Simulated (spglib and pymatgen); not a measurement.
Simulated powder pattern, Co Kα, λ = 1.79026 Å (kinematic, ideal powder, no thermal factors, no anomalous dispersion; the 14 strongest lines at most, above 1 %, up to 2θ = 90°):

| 2θ (°) | I/Imax (%) |
|---|---|
| 27.41 | 27 |
| 27.85 | 27 |
| 34.42 | 23 |
| 37.31 | 21 |
| 39.91 | 17 |
| 40.93 | 37 |
| 41.51 | 100 |
| 43.46 | 36 |
| 48.69 | 16 |
| 51.66 | 52 |
| 61.89 | 9.7 |
| 66.50 | 19 |
| 70.15 | 22 |
| 80.18 | 10 |

### Question
Pick the candidate that matches the pattern.
A) Tb5Si3C, P6₃/mcm (No. 193), a = b = 8.4917 Å, c = 6.4779 Å, α = β = 90.00°, γ = 120.00°
B) Tb(P3Ru)4, Im-3 (No. 204), a = b = c = 8.0823 Å, α = β = γ = 90.00°
C) Tb2Si5Rh3, C2/c (No. 15), a = 11.0834 Å, b = 11.7819 Å, c = 5.6684 Å, α = γ = 90.00°, β = 118.21°
D) Tb2Si5Ru3, Ibam (No. 72), a = 9.6090 Å, b = 12.1031 Å, c = 5.5961 Å, α = β = γ = 90.00°

### Answer
D, Tb2Si5Ru3, Ibam (No. 72), a = 9.6090 Å, b = 12.1031 Å, c = 5.5961 Å, α = β = γ = 90.00°

Other candidates: Tb(P3Ru)4, DFT-relaxed, Materials Project mp-13245; Tb2Si5Rh3, DFT-relaxed, Materials Project mp-12879; Tb5Si3C, DFT-relaxed, Materials Project mp-1105676.

Coordinates from mp-16478 of the Materials Project (computed, not measured). (spglib and pymatgen; tolerance 0.01 Å.)
